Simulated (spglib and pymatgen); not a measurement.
## Ho3In5 in Cmcm

Space group Cmcm (No. 63); a = 9.7947 Å, b = 8.0135 Å, c = 10.3077 Å, α = 90.00°, β = 90.00°, γ = 90.00°

```tsv
atom	site	symmetry	x	y	z
Ho	4c	m2m	0.0000	0.6214	0.2500
Ho	8e	2..	0.2037	0.0000	0.0000
In	4c	m2m	0.0000	0.0065	0.2500
In	8f	m..	0.0000	0.3081	0.0447
In	8g	..m	0.2172	0.2917	0.2500
```

Task: Do the factor-group analysis of the Γ-point phonons.

Result: Point group mmm, 16 atoms in the primitive cell, 48 modes. Γ = 7Ag + 7B1g + 4B2g + 6B3g + 3Au + 7B1u + 8B2u + 6B3u. Acoustic: B1u + B2u + B3u. IR active: 6B1u + 7B2u + 5B3u. Raman active: 7Ag + 7B1g + 4B2g + 6B3g. Silent: 3Au. (Labels as in phonopy's character tables, standard setting.)

The structure is the DFT-relaxed one (GGA, GGA+U or r2SCAN) of Materials Project entry mp-1188109. Analysis: spglib and pymatgen, 0.01 Å.
